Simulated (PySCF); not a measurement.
Gas-phase reaction: 3 GeH4 + 2 SiH + 2 H3SiNH2 ⇌ 3 H3SiGeH3 + SiH2(NH2)2

Method: PySCF energies plus ideal-gas RRHO corrections (1 bar). † marks an energy on the PBE0/def2-TZVP geometry and frequencies. CCSD(T) freezes the core. Open shells (unrestricted): SiH (multiplicity 2, electronic degeneracy 4); the rest are closed-shell singlets. Spin-orbit splitting is ignored; it lowers the true energy and changes the entropy of SiH. B3LYP is the form with VWN-RPA correlation. Ge: all electrons, no relativistic terms. No R ln 2 is added for the mirror-image form of SiH2(NH2)2. H3SiNH2, SiH2(NH2)2: computed as isolated molecules; such fragments, hydroxides, amides, oligomers or adducts are transient or little studied in the gas. CCSD(T) isn't extrapolated to the basis-set limit; its ΔH°(298 K) is -641.6 kJ in def2-SVP and -690.1 kJ in def2-TZVPP. The harmonic model lacks anharmonicity and excited electronic states, which grow with temperature; levels with a mode under 35 cm⁻¹ are left out. Internal rotation in H3SiNH2, H3SiGeH3, SiH2(NH2)2 is treated as a harmonic vibration of one conformer, which makes the entropy rough.

ΔH° and ΔS° at 298 K: B3LYP/def2-TZVP† -665 kJ, -409 J/K; BLYP/def2-TZVP† -640 kJ, -409 J/K; CCSD(T)/def2-SVP† -642 kJ, -409 J/K.

Task: With the heat capacities included, give log10 K (1 bar) at 800, 1000, 1600, 1800, 2500 K from B3LYP/def2-TZVP†, BLYP/def2-TZVP†, CCSD(T)/def2-SVP†.

Result: 
```
T (K)  B3LYP/def2-TZVP†  BLYP/def2-TZVP†  CCSD(T)/def2-SVP†
-----  ----------------  ---------------  -----------------
800                22.5             20.9               21.0
1000               14.1             12.8               12.9
1600                1.7              0.9                0.9
1800               -0.5             -1.3               -1.2
2500               -5.4             -5.9               -5.9
```
